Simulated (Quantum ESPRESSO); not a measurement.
```
KRb2ScCl6
1.0
    0.00000     5.48942     5.48942
    5.48942     0.00000     5.48942
    5.48942     5.48942     0.00000
K Rb Sc Cl
1 2 1 6
Direct
  0.50000   0.50000   0.50000
  0.75000   0.75000   0.75000
  0.25000   0.25000   0.25000
  0.00000   0.00000   0.00000
  0.77247   0.22753   0.22753
  0.22753   0.77247   0.77247
  0.22753   0.77247   0.22753
  0.77247   0.22753   0.77247
  0.22753   0.22753   0.77247
  0.77247   0.77247   0.22753
```
The geometry is a computed Materials Project entry, not a measured one. It is KRb2ScCl6 in Fm-3m; whether this form has been observed was not checked. Stability against distortions was not tested. The run has no spin polarisation.

A lattice sum over point charges, one formal value an element (K +1, Rb +1, Sc +3, Cl -1), with no Sternheimer factor, costs far less than a self-consistent run. Taken along the main axis of each site's self-consistent tensor, it gives:

```
site                          V along that axis, point charges (a.u.)
----------------------------  ---------------------------------------
Cl (atoms 5, 6, 7, 8, 9, 10)                                    0.049
```

Task: How do the values of the PAW reconstruction of the field gradient on a scalar-relativistic PBE ground state (a modified build of Quantum ESPRESSO, JTH datasets) compare?

Result: 
```csv
site,"Vzz, PAW (a.u.)",PAW over point charges
Cl,0.491,10
```
  Cores are frozen. Against all-electron runs on small test molecules, this scheme's |Vzz| missed by −3 to −9 % on Cl.
